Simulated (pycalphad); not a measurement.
# Effect of Cu content in Al-Fe-Cu

All values are pycalphad results on the COST 507 light-alloy database (1999) (1 atm), not direct measurements. The database dates from 1999; later assessments differ in places, in temperatures and in the compounds included. The system is extrapolated from its subsystems; higher-order compounds may be missing. Amounts are mole fractions of atoms.

| alloy | liquidus (°C) | first solid | solidus (°C) | phases at 297 °C |
|---|---|---|---|---|
| Al-6.46Fe-1.47Cu (at.%) | 947 | AL13FE4 | 562 | fcc 0.69, AL13FE4 0.27, ALCU_THETA 0.04 |
| Al-6.46Fe-2.21Cu (at.%) | 952 | AL13FE4 | 548 | fcc 0.66, AL13FE4 0.27, ALCU_THETA 0.06 |
| Al-6.46Fe-2.94Cu (at.%) | 957 | AL13FE4 | 548 | fcc 0.64, AL13FE4 0.27, ALCU_THETA 0.08 |
| Al-6.46Fe-4.41Cu (at.%) | 967 | AL13FE4 | 548 | fcc 0.60, AL13FE4 0.27, ALCU_THETA 0.13 |

Database names, with the compositions (at.%) that they take in these runs: AL13FE4: Al 76 Fe 24; ALCU_THETA: Al 67 Cu 32.
